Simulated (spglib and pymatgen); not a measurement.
Space group Pnma (No. 62); a = 8.0972 Å, b = 4.5287 Å, c = 8.6823 Å, α = β = γ = 90.00°

| atom | site | symmetry | x | y | z |
|---|---|---|---|---|---|
| Na | 4c | .m. | 0.1561 | 0.2500 | 0.5798 |
| Na | 4c | .m. | 0.0210 | 0.2500 | 0.1662 |

Decompose the zone-centre vibrations into irreducible representations and say which are IR or Raman active.

Point group mmm, 8 atoms in the primitive cell, 24 modes. Γ = 4Ag + 2B1g + 4B2g + 2B3g + 2Au + 4B1u + 2B2u + 4B3u. Acoustic: B1u + B2u + B3u. IR active: 3B1u + B2u + 3B3u. Raman active: 4Ag + 2B1g + 4B2g + 2B3g. Silent: 2Au. (Labels as in phonopy's character tables, standard setting.)

Structure: Materials Project mp-1079952, relaxed with DFT. Worked out with spglib and pymatgen to 0.01 Å.
